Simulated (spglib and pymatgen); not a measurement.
As$_{4}$Se$_{3}$: orthorhombic, a = 9.7960 Å, b = 8.3557 Å, c = 10.6872 Å, α = 90.00°, β = 90.00°, γ = 90.00°.

Problem. Compute d for (0 3 -2) and (-1 2 2) and their interplanar angle.

Solution. d(0 3 -2) = 2.470 Å, d(-1 2 2) = 3.120 Å, angle between normals 66.9°; both lie in the zone [10 2 3].

Problem. Give the spacings of the planes (3 2 -1) and (001) and the angle between them.

Solution. d(3 2 -1) = 2.501 Å, d(001) = 10.687 Å, angle between normals 103.5°; both lie in the zone [2 -3 0].

Problem. Give the spacings of the planes (-2 3 1) and (3 -2 1) and the angle between them.

Solution. d(-2 3 1) = 2.361 Å, d(3 -2 1) = 2.501 Å, angle between normals 145.6°; both lie in the zone [1 1 -1].

The structure is the DFT-relaxed one (GGA, GGA+U or r2SCAN) of Materials Project entry mp-1194350. By spglib and pymatgen, symprec 0.01 Å.
